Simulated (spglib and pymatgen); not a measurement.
Space group Pnma (No. 62); a = 10.1921 Å, b = 7.3025 Å, c = 12.9340 Å, α = β = γ = 90.00°

```tsv
atom	site	symmetry	x	y	z
Cs	4c	.m.	0.1556	0.2500	0.6015
Cs	4c	.m.	0.4655	0.2500	0.3305
Mo	4c	.m.	0.2472	0.2500	0.9213
S	8d	1	0.1664	0.5065	0.3510
S	4c	.m.	0.0346	0.2500	0.8952
S	4c	.m.	0.2911	0.2500	0.0868
```

**Question.** Generate every atomic position in the conventional cell.

**Answer.** 28 atoms, in fractional coordinates:

| atom | x | y | z |
|---|---|---|---|
| Cs | 0.1556 | 0.2500 | 0.6015 |
| Cs | 0.3444 | 0.7500 | 0.1015 |
| Cs | 0.6556 | 0.2500 | 0.8985 |
| Cs | 0.8444 | 0.7500 | 0.3985 |
| Cs | 0.0345 | 0.7500 | 0.8305 |
| Cs | 0.4655 | 0.2500 | 0.3305 |
| Cs | 0.5345 | 0.7500 | 0.6695 |
| Cs | 0.9655 | 0.2500 | 0.1695 |
| Mo | 0.2472 | 0.2500 | 0.9213 |
| Mo | 0.2528 | 0.7500 | 0.4213 |
| Mo | 0.7472 | 0.2500 | 0.5787 |
| Mo | 0.7528 | 0.7500 | 0.0787 |
| S | 0.1664 | 0.5065 | 0.3510 |
| S | 0.1664 | 0.9935 | 0.3510 |
| S | 0.3336 | 0.0065 | 0.8510 |
| S | 0.3336 | 0.4935 | 0.8510 |
| S | 0.6664 | 0.5065 | 0.1490 |
| S | 0.6664 | 0.9935 | 0.1490 |
| S | 0.8336 | 0.0065 | 0.6490 |
| S | 0.8336 | 0.4935 | 0.6490 |
| S | 0.0346 | 0.2500 | 0.8952 |
| S | 0.4654 | 0.7500 | 0.3952 |
| S | 0.5346 | 0.2500 | 0.6048 |
| S | 0.9654 | 0.7500 | 0.1048 |
| S | 0.2089 | 0.7500 | 0.5868 |
| S | 0.2911 | 0.2500 | 0.0868 |
| S | 0.7089 | 0.7500 | 0.9132 |
| S | 0.7911 | 0.2500 | 0.4132 |

Structure: Materials Project mp-560635, relaxed with DFT. By spglib and pymatgen, symprec 0.01 Å.
